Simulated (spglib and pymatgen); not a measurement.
Simulated powder pattern, Cu Kα1, λ = 1.54056 Å (kinematic, ideal powder, no thermal factors, no anomalous dispersion; the 14 strongest lines at most, above 1 %, up to 2θ = 90°):

```
2θ (°)  I/Imax (%)
------  ----------
27.25          100
32.07          4.2
33.54           12
38.92           44
42.57          4.9
48.16           38
56.22           25
63.57           20
67.07          2.7
70.48          7.7
77.11           22
79.54          1.9
83.56          3.5
89.93           11
```

Q: To which candidate does the pattern belong?
A. Cs3ScF6, Fm-3m (No. 225), a = b = c = 9.6258 Å, α = β = γ = 90.00°
B. Rb3ScF6, Fm-3m (No. 225), a = b = c = 9.2487 Å, α = β = γ = 90.00°
C. K3ScF6, Fm-3m (No. 225), a = b = c = 8.9533 Å, α = β = γ = 90.00°

A: B, Rb3ScF6, Fm-3m (No. 225), a = b = c = 9.2487 Å, α = β = γ = 90.00°

Other candidates: K3ScF6, DFT-relaxed, Materials Project mp-1111079; Cs3ScF6, DFT-relaxed, Materials Project mp-1112965.

The structure is the DFT-relaxed one (GGA, GGA+U or r2SCAN) of Materials Project entry mp-1113822. By spglib and pymatgen, symprec 0.01 Å.
